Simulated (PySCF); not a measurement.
Gas-phase reaction: 5 GaCl + 3 ICl = GaI₃ + 4 GaCl₂

Energies from PySCF, thermal terms from the rigid-rotor harmonic-oscillator model, ideal gas at 1 bar. † marks an energy on the PBE0/def2-TZVP geometry and frequencies; other levels use their own. CCSD(T) freezes the core. Open shells (unrestricted): GaCl₂ (multiplicity 2); the rest are closed-shell singlets. I: scalar-relativistic def2 core potential, no spin-orbit coupling. Ga: all electrons, no relativistic terms. GaCl₂: computed as isolated molecules; such fragments, hydroxides, amides, oligomers or adducts are transient or little studied in the gas. CCSD(T) isn't extrapolated to the basis-set limit.

```
level                ΔH°(298 K), kJ
-------------------  --------------
CCSD(T)/def2-SVP†              -594
CCSD(T)/def2-TZVPP†            -545
PBE/def2-SVP                   -504
ωB97M-V/def2-TZVP†                …
ωB97X-V/def2-TZVP†                …
```

Q: What belongs in the gaps?

A: 
- ωB97M-V/def2-TZVP†, ΔH°(298 K), kJ: -462
- ωB97X-V/def2-TZVP†, ΔH°(298 K), kJ: -512
